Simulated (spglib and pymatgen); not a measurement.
Film: Gd(SiRu)2, I4/mmm (No. 139), a = b = 4.1762 Å, c = 9.6072 Å, α = β = γ = 90.00°.

Substrate: Cu, Fm-3m (No. 225), a = b = c = 3.5774 Å, α = β = γ = 90.00°; face (001).

### Question
How well do low-index faces of Gd(SiRu)2 match Cu (001)? Give a small common cell within about 3 % in length and 1 % in angle.

### Answer
Several could match; the one computed here: lattice matching after Zur and McGill, cells up to 250 Å², about 3 % in length and 1 % in angle, strain as put on the film; geometry alone, chemistry at the interface ignored.

```
film face  film meshes  substrate meshes  area (Å²)  side 1 (Å)  side 2 (Å)  angle (°)  strain 1 (%)  strain 2 (%)
---------  -----------  ----------------  ---------  ----------  ----------  ---------  ------------  ------------
(001)                5                13       83.2        9.12        9.12       90.0          -2.3          -2.3
(100)                3                19      121.6       10.43       12.65       67.2          -0.4          +1.0
(110)                4                18      115.2        5.66       20.39       86.8          +0.3          +1.2
(101)                6                21      134.4        5.66       23.86       84.6          +0.3          +2.2
```

Cu: The structure is the DFT-relaxed one (GGA, GGA+U or r2SCAN) of Materials Project entry mp-30.

The structure is the DFT-relaxed one (GGA, GGA+U or r2SCAN) of Materials Project entry mp-569302. By spglib and pymatgen, symprec 0.01 Å.
